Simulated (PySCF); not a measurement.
Ga(H)(Me)(vinyl) (C3H7Ga), SMILES C=[CH][GaH][CH3]. Geometry optimised at PBE-D3(BJ)/def2-SVP. The structure was generated by enumeration; whether it is a known compound was not checked. Other conformers were not sampled.

Q: Give the equilibrium geometry at PBE-D3(BJ)/def2-SVP (PySCF confirms it by a frequency run) as bond lengths and angles, and its point group. (Estimate from the structure and the level; the computed values follow.)

A: This is not unique; one that fits is point group Cs.
Atoms: Ga1 H2 C3 H4 H5 H6 C7 C8 H9 H10 H11. Bond lengths (Å): Ga1–H2 1.589, Ga1–C3 1.978, Ga1–C7 1.967, C3–H4 1.110, C3–H5 1.110, C3–H6 1.107, C7–C8 1.352, C7–H9 1.107, C8–H10 1.107, C8–H11 1.106. Bond angles (°): H2–Ga1–C3 121.1, H2–Ga1–C7 115.6, C3–Ga1–C7 123.3, Ga1–C3–H4 110.0, Ga1–C3–H5 110.0, Ga1–C3–H6 112.9, H4–C3–H5 106.6, H4–C3–H6 108.6, H5–C3–H6 108.6, Ga1–C7–C8 120.9, Ga1–C7–H9 121.5, C8–C7–H9 117.5, C7–C8–H10 122.9, C7–C8–H11 121.6, H10–C8–H11 115.5.
